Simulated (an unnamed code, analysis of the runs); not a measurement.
# Conductance against length: 1,4-phenylene with direct metal-carbon ends, between Au (111) faces with adatoms, and longer members, part 3 of 3

Wanted: G and thermopower along the series, and a fit against length.

unnamed code; DFT PBE, plane waves, PAW; relaxation of a junction, electrodes held but for their tips (the session's first sound run).

So far, conductance of the junction (G₀): step 3 (the open system, 84 atoms, units 1) 0.151.

## 6. The open system, 96 atoms, units 2

This step: DFT PBE, plane waves, PAW; transmission of a junction between electrodes (unnamed code).

The transmission is computed for this geometry in the same way.

The input, input.yaml:

```yaml
crystal:
  lattice:
    - [8.8246926292, 0.0, 0.0]
    - [4.4123463146, 7.6424079975, 0.0]
    - [0.0, 0.0, 35.0202794409]
  atoms:
    - { symbol: Au, position: [0.722222222, 0.722222222, 2.2e-09] }
    - { symbol: Au, position: [0.722222222, 0.055555556, 2.2e-09] }
    - { symbol: Au, position: [0.722222222, 0.388888889, 2.2e-09] }
    - { symbol: Au, position: [0.055555556, 0.722222222, 2.2e-09] }
    - { symbol: Au, position: [0.0555555555, 0.055555556, 2.2e-09] }
    - { symbol: Au, position: [0.0555555555, 0.388888889, 2.2e-09] }
    - { symbol: Au, position: [0.388888889, 0.722222222, 2.2e-09] }
    - { symbol: Au, position: [0.3888888885, 0.055555556, 2.2e-09] }
    - { symbol: Au, position: [0.388888889, 0.388888889, 2.2e-09] }
    - { symbol: Au, position: [0.8333333335, 0.833333333, 0.0685824682] }
    - { symbol: Au, position: [0.833333333, 0.166666667, 0.0685824682] }
    - { symbol: Au, position: [0.833333333, 0.5, 0.0685824682] }
    - { symbol: Au, position: [0.166666667, 0.833333333, 0.0685824682] }
    - { symbol: Au, position: [0.1666666665, 0.166666667, 0.0685824682] }
    - { symbol: Au, position: [0.166666667, 0.5, 0.0685824682] }
    - { symbol: Au, position: [0.5, 0.833333333, 0.0685824682] }
    - { symbol: Au, position: [0.5, 0.166666667, 0.0685824682] }
    - { symbol: Au, position: [0.5, 0.5, 0.0685824682] }
    - { symbol: Au, position: [0.9444444445, 0.944444444, 0.1371649342] }
    - { symbol: Au, position: [0.944444444, 0.277777778, 0.1371649342] }
    - { symbol: Au, position: [0.9444444445, 0.611111111, 0.1371649342] }
    - { symbol: Au, position: [0.277777778, 0.944444444, 0.1371649342] }
    - { symbol: Au, position: [0.277777778, 0.277777778, 0.1371649342] }
    - { symbol: Au, position: [0.277777778, 0.611111111, 0.1371649342] }
    - { symbol: Au, position: [0.6111111115, 0.944444444, 0.1371649342] }
    - { symbol: Au, position: [0.611111111, 0.277777778, 0.1371649342] }
    - { symbol: Au, position: [0.611111111, 0.611111111, 0.1371649342] }
    - { symbol: Au, position: [0.0555555555, 0.055555556, 0.2057474002] }
    - { symbol: Au, position: [0.0555555555, 0.388888889, 0.2057474002] }
    - { symbol: Au, position: [0.055555556, 0.722222222, 0.2057474002] }
[... 60 atom lines left out ...]
    - { symbol: Au, position: [0.9444444445, 0.611111111, 0.9314175362] }
    - { symbol: Au, position: [0.9444444445, 0.944444444, 0.9314175362] }
    - { symbol: Au, position: [0.944444444, 0.277777778, 0.9314175362] }
    - { symbol: Au, position: [0.277777778, 0.611111111, 0.9314175362] }
    - { symbol: Au, position: [0.277777778, 0.944444444, 0.9314175362] }
    - { symbol: Au, position: [0.277777778, 0.277777778, 0.9314175362] }
kpoints:
  mp_grid: { grid: [4, 4, 1] }
scf:
  occupations: { method: fermi_dirac, width: 0.1 }
hamiltonian:
  xc: pbe
output:
  transmission: { leads: [[87, 0]], e_range: [-0.7, 0.7], de: 0.035, kmesh: [4, 4] }
  dos: { projected: true, e_range: [-5, 4] }
  write_potential: true
  write_density: true
  volumetric_format: npy
```

Started as:

```bash
$ dft run input.yaml --threads 16 --pin off --max-ram 61440MiB --backend cuda --events-out ev --progress --plain --runs-dir out --max-vram 78GiB
```

Numbers of over 12 decimals in the logs are rounded to 6 here.

Log:

```text
[...]
Crystal: 96 atoms, lattice volume = 2361.834 Å³
Basis set: ecut = 420 eV, 46203 PW (Γ)
Bands: 882, of which v1, the nominal top of the filled ones, is band 735 counted from 1 (734 counted from 0)
Symmetry: 2 space group operations
[...]
k-points: 7 of 16 (time reversal used)
[...]
transmission: 530 of 530 steps passed
[...]
SCF converged after 13 iterations
[...]
--- Transmission ---
  basis      : 595 plane waves across, 53 finite elements along
  points     : 10, standing for a mesh of 4 x 4
  on the GPU : 10 of these points
[...]
filled         : 1.9 meV over the level at which it is neutral
    channels       : 7.687500e0 a spin
[...]
junction   : crystal 0 to crystal 0, -0.50 to 32.12 Å
    transmission   : 1.732869e-2 a spin
[...]
resistance     : 4.7222e-1 Ω µm² beyond half of each lead's own
```

Wall time 3.5 min (1 × NVIDIA GB200 with 16 threads of Arm Neoverse V2, shared host); peak memory 17 GiB; 26 min of CPU time.

The transmission, one spin by energy, zero at the Fermi level:

| energy (eV) | transmission, one spin |
| --- | --- |
| -0.700 | 0.0341 |
| -0.665 | 0.0391 |
| -0.595 | 0.0559 |
| -0.560 | 0.0708 |
| -0.490 | 0.136 |
| -0.455 | 0.218 |
| -0.420 | 0.414 |
| -0.350 | 0.916 |
| -0.315 | 0.530 |
| -0.280 | 0.274 |
| -0.210 | 0.0956 |
| -0.175 | 0.0642 |
| -0.105 | 0.0343 |
| -0.070 | 0.0266 |
| -0.035 | 0.0212 |
| 0.000 | 0.0173 |
| 0.035 | 0.0144 |
| 0.070 | 0.0122 |
| 0.105 | 0.0105 |
| 0.175 | 0.00801 |
| 0.210 | 0.00705 |
| 0.280 | 0.00585 |
| 0.315 | 0.00541 |
| 0.350 | 0.00512 |
| 0.420 | 0.00586 |
| 0.455 | 0.0173 |
| 0.490 | 0.00314 |
| 0.560 | 0.00303 |
| 0.595 | 0.00295 |
| 0.665 | 0.00281 |
| 0.700 | 0.00274 |

The conductance is 0.0184 G₀. The conductance is 0.12 times that of the last run that gave one. The lead's Hamiltonian steps by 21.5 meV, which the program lets pass, though it counts in the error estimate. The largest term of the program's error estimate is 26 %, from the steps of its leads' Hamiltonians or their offsets.

## 7. Conductance and thermopower from T(E), 96 atoms

This step: Landauer integrals over the computed T(E), interpolated linearly between its energies (analysis of the runs above).

T(E) held rigid; rough near sharp steps of T(E). Conductance at 300 K against shift of the leads' level:

| shift of the leads' level (eV) | conductance at 300 K (G₀) |
| --- | --- |
| -0.350 | 0.654 |
| -0.300 | 0.452 |
| -0.250 | 0.229 |
| -0.200 | 0.112 |
| -0.150 | 0.0610 |
| -0.100 | 0.0375 |
| -0.050 | 0.0254 |
| 0.000 | 0.0184 |
| 0.050 | 0.0140 |
| 0.100 | 0.0111 |
| 0.150 | 0.00901 |
| 0.200 | 0.00751 |
| 0.250 | 0.00646 |
| 0.300 | 0.00577 |
| 0.350 | 0.00564 |

The thermopower is 45.4 μV/K. The Lorenz ratio is 1.14, where the Wiedemann-Franz law gives 1. These values rest on a semilocal level alignment and on the mesh across the current. Moving the level by up to 0.1 eV either way gives 33 to 71 μV/K.

## 8. Relaxing the junction, 108 atoms, units 3

This step: DFT PBE, plane waves, PAW; relaxation of a junction, electrodes held but for their tips (unnamed code).

System of this step: oligo(phenylene ethynylene) of 3 rings with direct metal-carbon ends, between Au (111) faces with adatoms. The cell holds 108 atoms: 74 Au, 22 C and 12 H. Its edges and angles: a = 8.825 Å, b = 8.825 Å, c = 41.878 Å, α = 90.0°, β = 90.0°, γ = 60.0°. Electrodes: Au (111) 3x3 face with an adatom; the apex atoms were set 20.598 Å apart; the free molecule is C(#Cc1ccc(C#Cc2ccccc2)cc1)c1ccccc1. Regions: lower lead, 37 atoms (37 Au); bridge, 34 atoms (22 C and 12 H); upper lead, 37 atoms (37 Au). The structure is stacked along c, and the current runs across the ab planes.

The bridge and the electrodes' tips relax, while 72 atoms stay at the lead's spacing, so that the ends still repeat as a lead.

The input, input.yaml:

```yaml
crystal:
  lattice:
    - [8.8246926292, 0.0, 0.0]
    - [4.4123463146, 7.6424079975, 0.0]
    - [0.0, 0.0, 41.878035222]
  atoms:
    - { symbol: Au, position: [0.722222222, 0.722222222, 0.0] }
    - { symbol: Au, position: [0.722222222, 0.055555556, 0.0] }
    - { symbol: Au, position: [0.722222222, 0.388888889, 0.0] }
    - { symbol: Au, position: [0.055555556, 0.722222222, 0.0] }
    - { symbol: Au, position: [0.055555556, 0.055555556, 0.0] }
    - { symbol: Au, position: [0.055555556, 0.388888889, 0.0] }
    - { symbol: Au, position: [0.388888889, 0.722222222, 0.0] }
    - { symbol: Au, position: [0.388888889, 0.055555556, 0.0] }
    - { symbol: Au, position: [0.388888889, 0.388888889, 0.0] }
    - { symbol: Au, position: [0.833333333, 0.833333333, 0.057351714] }
    - { symbol: Au, position: [0.833333333, 0.166666667, 0.057351714] }
    - { symbol: Au, position: [0.833333333, 0.5, 0.057351714] }
    - { symbol: Au, position: [0.166666667, 0.833333333, 0.057351714] }
    - { symbol: Au, position: [0.166666667, 0.166666667, 0.057351714] }
    - { symbol: Au, position: [0.166666667, 0.5, 0.057351714] }
    - { symbol: Au, position: [0.5, 0.833333333, 0.057351714] }
    - { symbol: Au, position: [0.5, 0.166666667, 0.057351714] }
    - { symbol: Au, position: [0.5, 0.5, 0.057351714] }
    - { symbol: Au, position: [0.944444444, 0.944444444, 0.114703429] }
    - { symbol: Au, position: [0.944444444, 0.277777778, 0.114703429] }
    - { symbol: Au, position: [0.944444444, 0.611111111, 0.114703429] }
    - { symbol: Au, position: [0.277777778, 0.944444444, 0.114703429] }
    - { symbol: Au, position: [0.277777778, 0.277777778, 0.114703429] }
    - { symbol: Au, position: [0.277777778, 0.611111111, 0.114703429] }
    - { symbol: Au, position: [0.611111111, 0.944444444, 0.114703429] }
    - { symbol: Au, position: [0.611111111, 0.277777778, 0.114703429] }
    - { symbol: Au, position: [0.611111111, 0.611111111, 0.114703429] }
    - { symbol: Au, position: [0.055555556, 0.055555556, 0.172055143] }
    - { symbol: Au, position: [0.055555556, 0.388888889, 0.172055143] }
    - { symbol: Au, position: [0.055555556, 0.722222222, 0.172055143] }
[... 72 atom lines left out ...]
    - { symbol: Au, position: [0.944444444, 0.611111111, 0.942648286] }
    - { symbol: Au, position: [0.944444444, 0.944444444, 0.942648286] }
    - { symbol: Au, position: [0.944444444, 0.277777778, 0.942648286] }
    - { symbol: Au, position: [0.277777778, 0.611111111, 0.942648286] }
    - { symbol: Au, position: [0.277777778, 0.944444444, 0.942648286] }
    - { symbol: Au, position: [0.277777778, 0.277777778, 0.942648286] }
kpoints:
  mp_grid: { grid: [2, 2, 1] }
scf:
  occupations: { method: fermi_dirac, width: 0.1 }
hamiltonian:
  xc: pbe
relax:
  constraints:
    - { sites: [0, 1, 2, 3, 4, 5, 6, 7, 8, 9, 10, 11, 12, 13, 14, 15, 16, 17, 18, 19, 20, 21, 22, 23, 24, 25, 26, 27, 28, 29, 30, 31, 32, 33, 34, 35, 72, 73, 74, 75, 76, 77, 78, 79, 80, 81, 82, 83, 84, 85, 86, 87, 88, 89, 90, 91, 92, 93, 94, 95, 96, 97, 98, 99, 100, 101, 102, 103, 104, 105, 106, 107] }
  f_tol: 0.05
  max_steps: 35
```

Log:

```text
[...]
SCF 1 converged in 12 iterations: F = -978746.586611 eV  dr2 = 2.25e-5
[...]
relax step   1: F+E_penalty+E_count = -978746.58661147 eV  Δ(F+E_penalty+E_count) = +0.000e0 eV  max|allowed force component| = 1.965e0 eV/Å  Δτ_max = 0.0000 Å  (12 SCF iters, dr2 threshold 6.25e-5 eV, accepted)
[...]
- { symbol: Au, position: [0.277778, 0.944444, 0.770593] }
    - { symbol: Au, position: [0.611111, 0.277778, 0.770593] }
    - { symbol: Au, position: [0.611111111, 0.611111, 0.770593] }
    - { symbol: Au, position: [0.611111, 0.944444, 0.770593] }
    - { symbol: Au, position: [0.944444, 0.277778, 0.770593] }
[...]
- { symbol: Au, position: [0.944444, 0.277778, 0.942648] }
    - { symbol: Au, position: [0.277777778, 0.611111, 0.942648] }
    - { symbol: Au, position: [0.277778, 0.944444, 0.942648] }
    - { symbol: Au, position: [0.277777778, 0.277778, 0.942648] }
[key lines of the parts left out:]
SCF converged after 6 iterations
```

Wall time 10 s (1 × NVIDIA GB200 with 16 threads); peak memory 2 GiB; 31 s of CPU time.

Relaxation path:

| step | energy less that of the first step (eV) | largest force component (eV/Å) |
| --- | --- | --- |
| 1 | 0.0000 | 1.9652 |
| 2 | -0.0850 | 0.5521 |
| 3 | -0.1005 | 0.1295 |
| 4 | -0.1015 | 0.0204 |

The atoms that moved most (Å):

| atom | dx | dy | dz | length |
| --- | --- | --- | --- | --- |
| C57 | 0.000 | -0.005 | 0.044 | 0.044 |
| C38 | 0.000 | 0.005 | -0.044 | 0.044 |
| C59 | -0.004 | -0.002 | 0.035 | 0.035 |
| C42 | -0.004 | 0.002 | -0.035 | 0.035 |
| C55 | 0.004 | -0.002 | 0.035 | 0.035 |
| C40 | 0.004 | 0.002 | -0.035 | 0.035 |
| C58 | -0.003 | -0.004 | 0.031 | 0.031 |
| C43 | -0.003 | 0.004 | -0.031 | 0.031 |

The largest force component on a free atom ends at 0.020 eV/Å, under the limit of 0.05. The apex atoms end 20.64 Å apart, and their nearest bridge atoms lie at 2.02 Å (Au–C) and 2.02 Å (Au–C).

## 9. The open system, 108 atoms, units 3

This step: DFT PBE, plane waves, PAW; transmission of a junction between electrodes (unnamed code).

The transmission is computed for this geometry in the same way.

The input, input.yaml:

```yaml
crystal:
  lattice:
    - [8.8246926292, 0.0, 0.0]
    - [4.4123463146, 7.6424079975, 0.0]
    - [0.0, 0.0, 41.878035222]
  atoms:
    - { symbol: Au, position: [0.722222222, 0.722222222, -8.0e-10] }
    - { symbol: Au, position: [0.722222222, 0.055555556, -8.0e-10] }
    - { symbol: Au, position: [0.722222222, 0.388888889, -8.0e-10] }
    - { symbol: Au, position: [0.055555556, 0.722222222, -8.0e-10] }
    - { symbol: Au, position: [0.055555556, 0.055555556, -8.0e-10] }
    - { symbol: Au, position: [0.055555556, 0.388888889, -8.0e-10] }
    - { symbol: Au, position: [0.388888889, 0.722222222, -8.0e-10] }
    - { symbol: Au, position: [0.388888889, 0.055555556, -8.0e-10] }
    - { symbol: Au, position: [0.388888889, 0.388888889, -8.0e-10] }
    - { symbol: Au, position: [0.833333333, 0.833333333, 0.0573517137] }
    - { symbol: Au, position: [0.833333333, 0.166666667, 0.0573517137] }
    - { symbol: Au, position: [0.833333333, 0.5, 0.0573517137] }
    - { symbol: Au, position: [0.166666667, 0.833333333, 0.0573517137] }
    - { symbol: Au, position: [0.166666667, 0.166666667, 0.0573517137] }
    - { symbol: Au, position: [0.166666667, 0.5, 0.0573517137] }
    - { symbol: Au, position: [0.5, 0.833333333, 0.0573517137] }
    - { symbol: Au, position: [0.5, 0.166666667, 0.0573517137] }
    - { symbol: Au, position: [0.5, 0.5, 0.0573517137] }
    - { symbol: Au, position: [0.944444444, 0.944444444, 0.1147034282] }
    - { symbol: Au, position: [0.944444444, 0.277777778, 0.1147034282] }
    - { symbol: Au, position: [0.944444444, 0.611111111, 0.1147034282] }
    - { symbol: Au, position: [0.277777778, 0.944444444, 0.1147034282] }
    - { symbol: Au, position: [0.277777778, 0.277777778, 0.1147034282] }
    - { symbol: Au, position: [0.277777778, 0.611111111, 0.1147034282] }
    - { symbol: Au, position: [0.611111111, 0.944444444, 0.1147034282] }
    - { symbol: Au, position: [0.611111111, 0.277777778, 0.1147034282] }
    - { symbol: Au, position: [0.611111111, 0.611111111, 0.1147034282] }
    - { symbol: Au, position: [0.055555556, 0.055555556, 0.1720551427] }
    - { symbol: Au, position: [0.055555556, 0.388888889, 0.1720551427] }
    - { symbol: Au, position: [0.055555556, 0.722222222, 0.1720551427] }
[... 72 atom lines left out ...]
    - { symbol: Au, position: [0.944444444, 0.611111111, 0.9426482852] }
    - { symbol: Au, position: [0.944444444, 0.944444444, 0.9426482852] }
    - { symbol: Au, position: [0.944444444, 0.277777778, 0.9426482852] }
    - { symbol: Au, position: [0.277777778, 0.611111111, 0.9426482852] }
    - { symbol: Au, position: [0.277777778, 0.944444444, 0.9426482852] }
    - { symbol: Au, position: [0.277777778, 0.277777778, 0.9426482852] }
kpoints:
  mp_grid: { grid: [4, 4, 1] }
scf:
  occupations: { method: fermi_dirac, width: 0.1 }
hamiltonian:
  xc: pbe
output:
  transmission: { leads: [[99, 0]], e_range: [-0.7, 0.7], de: 0.035, kmesh: [4, 4] }
  dos: { projected: true, e_range: [-5, 4] }
  write_potential: true
  write_density: true
  volumetric_format: npy
```

Log:

```text
[...]
Crystal: 108 atoms, lattice volume = 2824.334 Å³
Basis set: ecut = 420 eV, 55213 PW (Γ)
Bands: 904, of which v1, the nominal top of the filled ones, is band 753 counted from 1 (752 counted from 0)
Symmetry: 2 space group operations
[...]
k-points: 10 of 16
[...]
transmission: 610 of 610 steps passed
[...]
SCF converged after 14 iterations
[...]
--- Transmission ---
  basis      : 595 plane waves across, 61 finite elements along
  points     : 10, standing for a mesh of 4 x 4
  on the GPU : 10 of these points
[...]
filled         : 1.9 meV over the level at which it is neutral
    channels       : 7.687500e0 a spin
[...]
junction   : crystal 0 to crystal 0, -0.50 to 38.97 Å
    transmission   : 2.377180e-5 a spin
[...]
resistance     : 3.5036e2 Ω µm² beyond half of each lead's own
```

Elapsed: 4 min, on 1 × NVIDIA GB200 with 16 threads; peak memory 20 GiB.

The conductance is 2.5e-5 G₀. The conductance is 0.0014 times that of the last run that gave one. The lead's Hamiltonian steps by 21.7 meV, which the program lets pass, though it counts in the error estimate. The largest term of the program's error estimate is 383 %, from band edges of the leads and from resonances.

## 10. Side by side

Times are for 1 × NVIDIA GB200 with 16 threads of Arm Neoverse V2, shared host. Results by setting:

| no. | units | transmission at the energy nearest the Fermi level, one spin | step of the lead's Hamiltonian (meV) | conductance of the junction (S/m²) | conductance of the junction (G₀) | added resistance times area (Ω um²) | time | memory (GiB) |
| --- | --- | --- | --- | --- | --- | --- | --- | --- |
| 1 | 1 | 0.1485 | 20.2 | 1.73e13 | 0.1508 | 0.05658 | 5.6 min | 15 |
| 2 | 2 | 0.01733 | 21.5 | 2.11e12 | 0.01839 | 0.4722 | 3.5 min | 17 |
| 3 | 3 | 2.38e-5 | 21.7 | 2.85e9 | 2.48e-5 | 350.4 | 4 min | 20 |

The runs together. Table of transmission by energy, zero at the Fermi level:

| energy (eV) | 1 | 2 | 3 |
| --- | --- | --- | --- |
| -0.700 | 0.749 | 0.0341 | 0.147 |
| -0.665 | 0.672 | 0.0391 | 0.567 |
| -0.630 | 0.607 | 0.0460 | 0.599 |
| -0.595 | 0.551 | 0.0559 | 0.175 |
| -0.560 | 0.502 | 0.0708 | 0.0408 |
| -0.525 | 0.459 | 0.0946 | 0.0124 |
| -0.490 | 0.420 | 0.136 | 0.0106 |
| -0.420 | 0.356 | 0.414 | 0.00115 |
| -0.385 | 0.329 | 0.805 | 6.6e-4 |
| -0.350 | 0.303 | 0.916 | 4.0e-4 |
| -0.315 | 0.282 | 0.530 | 2.6e-4 |
| -0.280 | 0.262 | 0.274 | 1.8e-4 |
| -0.245 | 0.244 | 0.154 | 1.3e-4 |
| -0.210 | 0.227 | 0.0956 | 9.5e-5 |
| -0.175 | 0.212 | 0.0642 | 7.2e-5 |
| -0.140 | 0.198 | 0.0458 | 5.5e-5 |
| -0.105 | 0.184 | 0.0343 | 4.4e-5 |
| -0.070 | 0.185 | 0.0266 | 3.5e-5 |
| -0.035 | 0.159 | 0.0212 | 2.9e-5 |
| 0.000 | 0.148 | 0.0173 | 2.4e-5 |
| 0.035 | 0.138 | 0.0144 | 2.0e-5 |
| 0.070 | 0.131 | 0.0122 | 1.7e-5 |
| 0.105 | 0.153 | 0.0105 | 1.5e-5 |
| 0.140 | 0.126 | 0.00907 | 1.2e-5 |
| 0.175 | 0.105 | 0.00801 | 1.1e-5 |
| 0.210 | 0.0873 | 0.00705 | 9.6e-6 |
| 0.245 | 0.0821 | 0.00639 | 8.6e-6 |
| 0.280 | 0.0784 | 0.00585 | 7.8e-6 |
| 0.315 | 0.0758 | 0.00541 | 7.1e-6 |
| 0.350 | 0.0769 | 0.00512 | 6.6e-6 |
| 0.385 | 0.0887 | 0.00504 | 6.3e-6 |
| 0.420 | 0.231 | 0.00586 | 6.7e-6 |
| 0.490 | 0.158 | 0.00314 | 3.8e-6 |
| 0.525 | 0.0530 | 0.00310 | 3.7e-6 |
| 0.560 | 0.0425 | 0.00303 | 3.6e-6 |
| 0.595 | 0.0401 | 0.00295 | 3.5e-6 |
| 0.630 | 0.0384 | 0.00288 | 3.4e-6 |
| 0.665 | 0.0367 | 0.00281 | 3.3e-6 |
| 0.700 | 0.0355 | 0.00274 | 3.2e-6 |

## 11. Conductance and thermopower from T(E), 108 atoms

This step: Landauer integrals over the computed T(E), interpolated linearly between its energies (analysis of the runs above).

The thermopower is 40.8 μV/K. The Lorenz ratio is 1.09, where the Wiedemann-Franz law gives 1. These values rest on a semilocal level alignment and on the mesh across the current. Moving the level by up to 0.1 eV either way gives 33 to 52 μV/K.

## 12. What came out

| Quantity | Value |
| --- | --- |
| conductance, 1,4-phenylene with direct metal-carbon ends | 0.151 G₀ |
| thermopower, 1,4-phenylene with direct metal-carbon ends | 14.0 μV/K |
| conductance, oligo(phenylene ethynylene) of 2 rings with direct metal-carbon ends | 0.0184 G₀ |
| thermopower, oligo(phenylene ethynylene) of 2 rings with direct metal-carbon ends | 45.4 μV/K |
| conductance, oligo(phenylene ethynylene) of 3 rings with direct metal-carbon ends | 2.5e-5 G₀ (one error term of 383 %, so a rough value at best) |
| thermopower, oligo(phenylene ethynylene) of 3 rings with direct metal-carbon ends | 40.8 μV/K (rough, as the conductance is) |

**Reading.** Semilocal functionals put a molecule's frontier levels too near the Fermi level, so conductances off resonance usually come out too high. The mesh of 4 × 4 points across the current is coarse: where the lead's channel count steps, T(E) can show bumps that belong to the mesh. Transport is coherent and elastic here: the atoms are frozen, so scattering by vibrations plays no part. Neighbouring rings are twisted by up to 90°; a twist weakens the π coupling, and this is one conformer of several, so no decay constant is fitted. Spin-orbit coupling is left out, which matters for the bands of heavy atoms. One term of the program's error estimate for a conductance, of a junction or of the perfect wire, reaches 383 % in this session.

[Logs are printed without paths, hosts, clocks, repeated set-up lines and the standing remarks that a program may print on its own settings, such as how far it seeks lower states.]

[Hosts, paths, dates, database ids (printed as entryN), source tags and the programs' standing remarks are cut or masked in the printed files.]
